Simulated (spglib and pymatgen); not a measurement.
**TePd in P6₃/mmc**

Space group P6₃/mmc (No. 194); a = 4.1820 Å, b = 4.1820 Å, c = 5.7380 Å, α = 90.00°, β = 90.00°, γ = 120.00°

```csv
atom,site,symmetry,x,y,z
Te,2c,-6m2,0.3333,0.6667,0.2500
Pd,2a,-3m.,0.0000,0.0000,0.0000
```

### Question
Generate every atomic position in the conventional cell.

### Answer
4 atoms, in fractional coordinates:

```json
[
 {"atom": "Te", "x": "0.3333", "y": "0.6667", "z": "0.2500"},
 {"atom": "Te", "x": "0.6667", "y": "0.3333", "z": "0.7500"},
 {"atom": "Pd", "x": "0.0000", "y": "0.0000", "z": "0.0000"},
 {"atom": "Pd", "x": "0.0000", "y": "0.0000", "z": "0.5000"}
]
```

The structure is the DFT-relaxed one (GGA, GGA+U or r2SCAN) of Materials Project entry mp-564. Worked out with spglib and pymatgen to 0.01 Å.
